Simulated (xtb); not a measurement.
F$_{3}$Si, charge +1, singlet, from a rough starting geometry (a state made from the parent by changing its charge); GFN2-xTB (xtb).

Here is a job for xtb.
```
$ xtb mol.xyz --gfn 2 --chrg 1 --opt vtight --json

# file mol.xyz
4

F      1.53148987     0.02540667     0.06857341
Si     0.05246749     0.02346273    -0.02892259
F     -0.76308158     1.31760609     0.01669565
F     -0.78771050    -1.31475035    -0.07141764
```

The log (banner, timings and long lists left out):

```
   ID    Z sym.   atoms
    1    9 F      1, 3, 4
    2   14 Si     2

           -------------------------------------------------
          |                Calculation Setup                |
           -------------------------------------------------

           -------------------------------------------------
          |                 G F N 2 - x T B                 |
           -------------------------------------------------

          ...................................................
          :                      SETUP                      :
          :.................................................:
          :  # basis functions                  22          :
          :  # atomic orbitals                  21          :
          :  # shells                            9          :
          :  # electrons                        24          :
          :  max. iterations                   250          :
          :  Hamiltonian                  GFN2-xTB          :
          :  restarted?                      false          :
          :  GBSA solvation                  false          :
          :  PC potential                    false          :
          :  electronic temp.          300.0000000     K    :
          :  accuracy                    1.0000000          :
          :  -> integral cutoff          0.2500000E+02      :
          :  -> integral neglect         0.1000000E-07      :
          :  -> SCF convergence          0.1000000E-05 Eh   :
          :  -> wf. convergence          0.1000000E-03 e    :
          :  Broyden damping             0.4000000          :
          :  net charge                          1          :
          :  unpaired electrons                  0          :
          ...................................................

 iter      E             dE          RMSdq      gap      omega  full diag
   1    -15.5609706 -0.155610E+02  0.178E+01    8.00       0.0  T
   2    -15.6072594 -0.462888E-01  0.127E+01    7.03       1.0  T
   3    -15.6028807  0.437866E-02  0.160E+00    7.22       1.0  T
   4    -15.6134203 -0.105396E-01  0.147E+00    6.68       1.0  T
   5    -15.6142525 -0.832138E-03  0.625E-01    7.34       1.0  T
   6    -15.6156942 -0.144174E-02  0.583E-02    7.08       1.0  T
   7    -15.6156946 -0.350980E-06  0.264E-02    7.08       1.9  T
   8    -15.6156947 -0.942102E-07  0.142E-03    7.08      35.2  T
   9    -15.6156946  0.232052E-08  0.128E-03    7.08      39.0  T
[...]
 * total energy  :   -15.5422172 Eh     change       -0.1726264E-10 Eh
 * total energy  :   -15.5426651 Eh     change       -0.4478482E-03 Eh
 * total energy  :   -15.5439347 Eh     change       -0.1269588E-02 Eh
 * total energy  :   -15.5468394 Eh     change       -0.2904710E-02 Eh
 * total energy  :   -15.5468882 Eh     change       -0.4882931E-04 Eh
 * total energy  :   -15.5469138 Eh     change       -0.2560870E-04 Eh
 * total energy  :   -15.5469562 Eh     change       -0.4233139E-04 Eh
 * total energy  :   -15.5469851 Eh     change       -0.2895318E-04 Eh
 * total energy  :   -15.5470009 Eh     change       -0.1582343E-04 Eh
 * total energy  :   -15.5470041 Eh     change       -0.3137047E-05 Eh
 * total energy  :   -15.5470044 Eh     change       -0.3000620E-06 Eh
 * total energy  :   -15.5470044 Eh     change       -0.6605309E-07 Eh
   *** GEOMETRY OPTIMIZATION CONVERGED AFTER 12 ITERATIONS ***
         :: total energy             -15.547004435748 Eh    ::
[...]
        18                         -0.3412343              -9.2855
        19                          0.3472648               9.4496
        20                          0.7999465              21.7677
        21                          0.8026431              21.8410
      -------------------------------------------------------------
                  HL-Gap            0.2680510 Eh            7.2940 eV
             Fermi-level           -0.7104857 Eh          -19.3333 eV

     #   Z          covCN         q      C6AA      α(0)
     1   9 F        0.706     0.062     8.864     3.515
     2  14 Si       2.117     0.814   165.635    27.430
     3   9 F        0.706     0.062     8.863     3.515
     4   9 F        0.706     0.062     8.866     3.516

 Mol. C6AA /au·bohr⁶  :        441.862314
 Mol. C8AA /au·bohr⁸  :      20085.088601
 Mol. α(0) /au        :         37.976623

Wiberg/Mayer (AO) data.
largest (>0.10) Wiberg bond orders for each atom

 ---------------------------------------------------------------------------
     #   Z sym  total        # sym  WBO       # sym  WBO       # sym  WBO
 ---------------------------------------------------------------------------
     1   9 F    1.640 --     2 Si   1.484
     2  14 Si   4.451 --     3 F    1.484     1 F    1.484     4 F    1.483
     3   9 F    1.641 --     2 Si   1.484
     4   9 F    1.640 --     2 Si   1.483
 ---------------------------------------------------------------------------

Topologies differ in total number of bonds
Writing topology from bond orders to xtbtopo.mol

molecular dipole:
                 x           y           z       tot (Debye)
 q only:        0.016       0.027      -0.007
   full:        0.016       0.028      -0.007       0.085
molecular quadrupole (traceless):
                xx          xy          yy          xz          yz          zz
 q only:        0.387      -0.005       0.388       0.048       0.038      -0.775
  q+dip:       -0.097      -0.002      -0.097      -0.012      -0.010       0.194
   full:       -1.672       0.011      -1.674      -0.208      -0.167       3.346

optimized geometry written to: xtbopt.xyz

           -------------------------------------------------
          | TOTAL ENERGY              -15.547004435748 Eh   |
          | GRADIENT NORM               0.000145450756 Eh/α |
          | HOMO-LUMO GAP               7.294040091846 eV   |
           -------------------------------------------------

normal termination of xtb
```
